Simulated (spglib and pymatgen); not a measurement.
```cif
data_Cl24Cu4Eu4Rb8
_chemical_formula_sum 'Rb8 Eu4 Cu4 Cl24'
_space_group_name_H-M_alt 'Fm-3m'
_space_group_IT_number 225
_space_group_name_Hall '-F 4 2 3'
_cell_length_a 10.50204
_cell_length_b 10.50204
_cell_length_c 10.50204
_cell_angle_alpha 90.000
_cell_angle_beta 90.000
_cell_angle_gamma 90.000
loop_
_atom_site_label
_atom_site_type_symbol
_atom_site_symmetry_multiplicity
_atom_site_Wyckoff_symbol
_atom_site_fract_x
_atom_site_fract_y
_atom_site_fract_z
_atom_site_occupancy
Rb1 Rb 8 c 0.25000 0.25000 0.25000 1
Eu1 Eu 4 a 0.00000 0.00000 0.00000 1
Cu1 Cu 4 b 0.50000 0.50000 0.50000 1
Cl1 Cl 24 e 0.00000 0.00000 0.26190 1
```

**Question.** With the formal charges Rb +1, Eu +2, Cu +2, Cl -1, give the electrostatic site potentials and the Ewald energy per formula unit.

**Answer.** Ewald energy -67.95 eV per Rb2EuCuCl6 (-6556 kJ/mol). Potentials: Rb (8c) -7.38 V, Eu (4a) -15.83 V, Cu (4b) -18.27 V, Cl (24e) 8.82 V (zero of potential: the cell average). This is the point-charge term alone, without repulsion, polarisation or covalency.

Structure: Materials Project mp-1113297, relaxed with DFT. Worked out with spglib and pymatgen to 0.01 Å.
